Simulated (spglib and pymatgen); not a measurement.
The cell below is in an arbitrary setting: basis, origin, orientation and order of atoms are not standard.

```yaml
crystal:
  lattice:
    - [5.70430, -2.37310, 10.29336]
    - [-4.04329, -4.92884, 8.10517]
    - [-6.71595, -5.91735, 2.35757]
  atoms:
    - { symbol: Ba, position: [0.07067, 0.66549, 0.59457] }
    - { symbol: Ba, position: [0.66963, 0.66549, 0.09457] }
    - { symbol: In, position: [0.14528, 0.27983, 0.28740] }
    - { symbol: In, position: [0.75962, 0.05115, 0.90174] }
    - { symbol: In, position: [0.59502, 0.05115, 0.40174] }
    - { symbol: In, position: [0.98068, 0.27983, 0.78740] }
    - { symbol: Pt, position: [0.39494, 0.66549, 0.09457] }
    - { symbol: Pt, position: [0.34536, 0.66549, 0.59457] }
```

Question: Determine the space group and list the independent atoms.

Answer: Orthorhombic, point group mmm, Pearson symbol oS16; the primitive cell holds 8 atoms. Sites, in one of the equivalent choices of origin:

Space group Cmcm (No. 63); a = 4.5274 Å, b = 12.0052 Å, c = 8.0734 Å, α = 90.00°, β = 90.00°, γ = 90.00°

```json
[
 {"atom": "Ba", "site": "4c", "symmetry": "m2m", "x": "0.0000", "y": "0.0495", "z": "0.7500"},
 {"atom": "In", "site": "8f", "symmetry": "m..", "x": "0.0000", "y": "0.6677", "z": "0.0572"},
 {"atom": "Pt", "site": "4c", "symmetry": "m2m", "x": "0.0000", "y": "0.2252", "z": "0.2500"}
]
```

Structure: Materials Project mp-21032, relaxed with DFT. Worked out with spglib and pymatgen to 0.01 Å.
